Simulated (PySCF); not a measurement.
Gas-phase reaction: AlH3.NH3 + 3 AlH2Cl ⇌ AlCl3.NH3 + 3 H2 + 3 AlH

Computed with PySCF and rigid-rotor harmonic-oscillator thermochemistry at 1 bar. † marks an energy on the PBE0/def2-TZVP geometry and frequencies; other levels use their own. MP2 freezes the core. 6-31G* has spherical d functions here. All species are closed-shell singlets. B3LYP is the form with VWN-RPA correlation. Adducts (AlH3.NH3, AlCl3.NH3) have no counterpoise correction, and HF, PBE, BLYP, B3LYP and PBE0 lack dispersion. AlH3.NH3, AlH2Cl: computed as isolated molecules; such fragments, hydroxides, amides, oligomers or adducts are transient or little studied in the gas. MP2 isn't extrapolated to the basis-set limit.

```csv
level,"ΔH°(298 K), kJ"
B3LYP/6-31G*,338
B3LYP/def2-TZVP†,349
HF/def2-TZVP†,(withheld)
MP2/def2-TZVPP†,368
ωB97M-V/def2-TZVP†,(withheld)
```

**Question.** Fill in the missing entries.

**Answer.** 
- HF/def2-TZVP†, ΔH°(298 K), kJ: 371
- ωB97M-V/def2-TZVP†, ΔH°(298 K), kJ: 346
